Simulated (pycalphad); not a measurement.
CALPHAD calculation (pycalphad, COST 507 light-alloy database (1999)), 1 atm. These are 1990s assessments: newer ones move some temperatures and phases. Phase fractions are per mole of atoms.

Alloy Ti-6.42Fe (at.%). At 1775 K the liquid holds 8.82 and the bcc solid 3.31 at.% Fe; the final invariant liquid holds 28.8 at.%.

**Question.** Use the Scheil equation x_L = x₀ f_L^(k−1) with a constant partition coefficient to estimate the liquid left at the invariant point, and compare with a stepwise Scheil-Gulliver run on the full database.

**Answer.** k = 0.38, so f_L = (28.8/6.42)^(1/(k − 1)) ≈ 0.090. The stepwise run (steps of 4 K), in which k changes along the path, leaves 0.036 at 1349 K.
